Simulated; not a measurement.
Input (CCSD(T)/def2-SVPD):

Input for the program:
```yaml
crystal:
  periodic: [false, false, false]
  atoms:
    - {symbol: Na, position_ang: [-2.23456934, -0.77125233, 0.02929713]}
    - {symbol: Na, position_ang: [2.23433441, -0.77220909, -0.02077203]}
    - {symbol: Na, position_ang: [0.00023493, 1.54346142, -0.00852510]}
basis:
  gaussian:
    orbitals: def2-SVPD
magnetization: {spin_polarized: true, initial_magnetization: 1}
correlation: {method: ccsd_t, electrons: outside_noble_gas}
output: {forces: true}
```

End of the output:

```
cycle   8  -0.81895109 eV  change    1.4e-5 eV  update   1.7e-5
cycle   9  -0.81894201 eV  change    9.1e-6 eV  update   5.4e-6
cycle  10  -0.81894009 eV  change    1.9e-6 eV  update   1.4e-6
cycle  11  -0.81893967 eV  change    4.2e-7 eV  update   5.6e-7
cycle  12  -0.81893949 eV  change    1.7e-7 eV  update   2.6e-7
cycle  13  -0.81893959 eV  change   -9.7e-8 eV  update   1.3e-7
cycle  14  -0.81893961 eV  change   -1.6e-8 eV  update   6.5e-8
coupled cluster: 0.10 GiB planned
perturbative correction -0.01970230 eV, -0.0007240463 hartree
the calculation of the forces begins
Total energy: -13208.74004911 eV, -485.4122435992 hartree
Atom 0 at    -2.234569    -0.771252     0.029297 Å, force    -0.074930    -0.107521     0.001433 eV/Å
Atom 1 at     2.234334    -0.772209    -0.020772 Å, force     0.074897    -0.107553    -0.000245 eV/Å
Atom 2 at     0.000235     1.543461    -0.008525 Å, force     0.000033     0.215074    -0.001188 eV/Å
Dipole moment:    -0.000017    -0.109722     0.000606 e Å
```

It need not be the lowest isomer of its formula.

The determinant is spin-contaminated: <S^2> is 0.92 against 0.75 for a pure state.
